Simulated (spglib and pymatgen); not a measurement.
Simulated powder pattern, Cu Kα1, λ = 1.54056 Å (kinematic, ideal powder, no thermal factors, no anomalous dispersion; the 14 strongest lines at most, above 1 %, up to 2θ = 90°):

| 2θ (°) | I/Imax (%) |
|---|---|
| 15.06 | 100 |
| 23.98 | 77 |
| 23.99 | 70 |
| 25.70 | 88 |
| 26.06 | 66 |
| 26.36 | 83 |
| 27.37 | 50 |
| 28.32 | 73 |
| 30.95 | 99 |
| 33.35 | 90 |
| 33.74 | 44 |
| 36.31 | 44 |
| 43.03 | 45 |
| 48.66 | 43 |

### Question
To which candidate does the pattern belong?
(A) RbLaS2, R-3m, hexagonal axes (No. 166), a = b = 4.3135 Å, c = 22.9771 Å, α = β = 90.00°, γ = 120.00°
(B) Rb3InS3, C2/m (No. 12), a = 9.0088 Å, b = 13.6650 Å, c = 7.9328 Å, α = γ = 90.00°, β = 101.45°
(C) Rb2Ni3S4, Fmmm (No. 69), a = 5.8621 Å, b = 9.9371 Å, c = 13.7585 Å, α = β = γ = 90.00°
(D) KIn5S8, C2/m (No. 12), a = 19.0991 Å, b = 3.8784 Å, c = 9.3026 Å, α = γ = 90.00°, β = 103.21°

### Answer
B, Rb3InS3, C2/m (No. 12), a = 9.0088 Å, b = 13.6650 Å, c = 7.9328 Å, α = γ = 90.00°, β = 101.45°

Other candidates: KIn5S8, DFT-relaxed, Materials Project mp-22199; Rb2Ni3S4, DFT-relaxed, Materials Project mp-1079718; RbLaS2, DFT-relaxed, Materials Project mp-9361.

Structure: Materials Project mp-22303, relaxed with DFT. By spglib and pymatgen, symprec 0.01 Å.
